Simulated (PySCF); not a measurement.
Gas-phase reaction: GaI3 + Ga2H6 = 3 GaH + 3 HI

Energies from PySCF, thermal terms from the rigid-rotor harmonic-oscillator model, ideal gas at 1 bar. † marks an energy on the PBE0/def2-TZVP geometry and frequencies. CCSD(T) freezes the core. All species are closed-shell singlets. I: scalar-relativistic def2 core potential, no spin-orbit coupling. Ga: all electrons, no relativistic terms. Ga2H6, GaH: computed as isolated molecules; such fragments, hydroxides, amides, oligomers or adducts are transient or little studied in the gas. CCSD(T) isn't extrapolated to the basis-set limit; its ΔH°(298 K) is 671.4 kJ in def2-SVP and 706.2 kJ in def2-TZVPP. The harmonic model lacks anharmonicity and excited electronic states, which grow with temperature; levels with a mode under 35 cm⁻¹ are left out. Soft modes under 120 cm⁻¹ make the harmonic entropy rough for GaI3.

ΔH° and ΔS° at 298 K: CCSD(T)/def2-SVP† 671 kJ, 536 J/K; M06-2X/def2-TZVP† 715 kJ, 536 J/K; PBE/def2-TZVP† 662 kJ, 536 J/K; r2SCAN/def2-TZVP† 754 kJ, 536 J/K; LDA/def2-TZVP† 807 kJ, 536 J/K.

Problem. With the heat capacities included, give log10 K (1 bar) at 500, 1000, 1200, 1400, 1800 K from CCSD(T)/def2-SVP†, M06-2X/def2-TZVP†, PBE/def2-TZVP†, r2SCAN/def2-TZVP†, LDA/def2-TZVP†.

Solution. 
| T (K) | CCSD(T)/def2-SVP† | M06-2X/def2-TZVP† | PBE/def2-TZVP† | r2SCAN/def2-TZVP† | LDA/def2-TZVP† |
|---|---|---|---|---|---|
| 500 | -42.1 | -46.7 | -41.1 | -50.7 | -56.3 |
| 1000 | -7.3 | -9.6 | -6.8 | -11.6 | -14.4 |
| 1200 | -1.6 | -3.5 | -1.2 | -5.2 | -7.5 |
| 1400 | 2.4 | 0.8 | 2.7 | -0.7 | -2.7 |
| 1800 | 7.6 | 6.4 | 7.9 | 5.2 | 3.7 |
